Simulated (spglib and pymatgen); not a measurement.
## K$_{3}$SbS$_{4}$: a form to analyse

Space group Cmc2₁ (No. 36); a = 10.6960 Å, b = 11.4249 Å, c = 7.7326 Å, α = β = γ = 90.00°

```
atom  site  symmetry       x       y       z
----  ----  --------  ------  ------  ------
K       4a       m..  0.0000  0.3027  0.0199
K       8b         1  0.2205  0.0350  0.0131
Sb      4a       m..  0.0000  0.2428  0.5185
S       4a       m..  0.0000  0.5737  0.1573
S       4a       m..  0.0000  0.0922  0.7266
S       8b         1  0.1793  0.2260  0.3447
```

Compute the powder pattern for Cu Kα radiation (λ = 1.54184 Å).

Simulated powder pattern, Cu Kα, λ = 1.54184 Å (kinematic, ideal powder, no thermal factors, no anomalous dispersion; the 30 strongest lines at most, above 1 %, up to 2θ = 90°):

| 2θ (°) | I/Imax (%) | hkl |
|---|---|---|
| 15.51 | 27 | (020) |
| 16.13 | 95 | (111) |
| 16.58 | 24 | (200) |
| 22.78 | 40 | (220) |
| 23.00 | 26 | (002) |
| 25.56 | 9.4 | (221) |
| 27.41 | 34 | (131) |
| 27.86 | 9.8 | (022) |
| 28.49 | 15 | (202) |
| 28.66 | 28 | (311) |
| 31.32 | 17 | (040) |
| 32.59 | 100 | (222) |
| 33.44 | 18 | (041) |
| 33.51 | 26 | (400) |
| 39.21 | 15 | (042) |
| 41.04 | 16 | (402) |
| 42.09 | 13 | (151) |
| 42.84 | 10 | (242) |
| 43.22 | 12 | (133) |
| 44.07 | 11 | (313) |
| 44.12 | 9.3 | (422) |
| 48.78 | 13 | (351) |
| 49.79 | 14 | (333) |
| 50.33 | 11 | (531) |
| 52.52 | 14 | (442) |
| 52.85 | 21 | (224) |
| 53.88 | 7.5 | (620)+(134) |
| 58.43 | 7.7 | (171) |
| 59.33 | 8.1 | (622) |
| 60.00 | 7.6 | (353) |

Coordinates from mp-9781 of the Materials Project (computed, not measured). By spglib and pymatgen, symprec 0.01 Å.
